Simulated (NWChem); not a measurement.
# CH₄F₃NSi; SMILES F[Si](F)(CF)N

```xyz
10

N      1.6925     0.1344    -0.0211
Si     0.0289     0.4200    -0.0022
F     -0.5539     1.0319    -1.3837
F     -0.3780     1.5443     1.0858
C     -0.8279    -1.2020     0.4104
F     -0.0589    -2.2469    -0.0762
H      2.0104    -0.8203    -0.1438
H      2.3998     0.8234    -0.2419
H     -1.8364    -1.2572    -0.0342
H     -0.9409    -1.3172     1.5025
```
Atoms are numbered in this order, from 1.

All runs: NWChem. Medium grid unless said otherwise, to which SCAN and Minnesota functionals are sensitive. Coordinates come from a PBE0/def2-SVP optimisation. B3LYP is NWChem's, with the RPA form of VWN correlation.

Q: Order these by “orbital gap (eV)”, lowest first: PW6B95/def2-SVP; PBE/def2-SVP; Hartree-Fock/def2-SVP.

A: PBE/def2-SVP (6.65), PW6B95/def2-SVP (9.40), Hartree-Fock/def2-SVP (16.52)
